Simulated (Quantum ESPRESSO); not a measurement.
```xyz
8
Lattice="5.2034 0.0000 0.0000 0.0000 5.2034 0.0000 0.0000 0.0000 9.9793" Properties=species:S:1:pos:R:3 pbc="T T T"
Cs     0.0000     2.6017     3.0806
Cs     2.6017     0.0000     6.9726
Li     2.6017     0.0000     0.8265
Li     0.0000     2.6017     9.0422
Cl     0.0000     2.6017     6.7122
Br     2.6017     0.0000     3.3460
Br     0.0000     0.0000    -0.0210
Br     2.6017     2.6017    -0.0210
```
The cell was made here from a computed Materials Project entry: one of 4 Br replaced by Cl, cell and atoms relaxed (PBE without dispersion, pw.x of a modified build of Quantum ESPRESSO, symmetry kept). The parent is CsLiBr2 in P4/nmm; whether this form has been observed was not checked. The swapped cell is a model, not a known phase. Stability against distortions was not tested.

A lattice sum over point charges, one formal value an element (Cs +1, Li +1, Br -1, Cl -1), with no Sternheimer factor, costs far less than a self-consistent run. Taken along the main axis of each site's self-consistent tensor, it gives:

| site | V along that axis, point charges (a.u.) |
|---|---|
| Cs1 (atom 1) | 0.001 |
| Cs2 (atom 2) | 0.001 |
| Cl (atom 5) | 0.015 |
| Br1 (atom 6) | 0.011 |
| Br2 (atoms 7, 8) | -0.008 |

How do the values of PBE PAW (JTH datasets; density from pw.x of Quantum ESPRESSO, gradients reconstructed from it by a script) compare?


| site | Vzz, PAW (a.u.) | PAW over point charges |
|---|---|---|
| Cs1 | 0.262 | – |
| Cs2 | 0.158 | – |
| Cl | 0.190 | 13 |
| Br1 | 0.433 | 41 |
| Br2 | -0.190 | 23 |
  Cores are frozen. Against all-electron runs on small test molecules, this scheme's |Vzz| missed by −3 to −9 % on Cl, −5 % on Br. Cs had no test against all-electron runs. Spin–orbit coupling is left out, a limit on Cs.
